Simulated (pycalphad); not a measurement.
**Effect of Ta content in Ti-Ta**

CALPHAD calculation (pycalphad, COST 507 light-alloy database (1999)), 1 atm. The database dates from 1999; later assessments differ in places, in temperatures and in the compounds included. Amounts are mole fractions of atoms. Kinetics are ignored, which matters at the lower temperatures.

Task: One of these alloys has its liquidus at 1948 °C, its solidus at 1850 °C, and holds HCP_A3 0.75, BCC_A2 0.25 at 227 °C. Which?
A) Ti-6.1Ta (at.%)
B) Ti-48.8Ta (at.%)
C) Ti-24.4Ta (at.%)

Result: C, Ti-24.4Ta (at.%). The others: Ti-6.1Ta (at.%), liquidus 1744, solidus 1716; Ti-48.8Ta (at.%), liquidus 2237, solidus 2049

BCC_A2 is bcc; HCP_A3 is hcp.
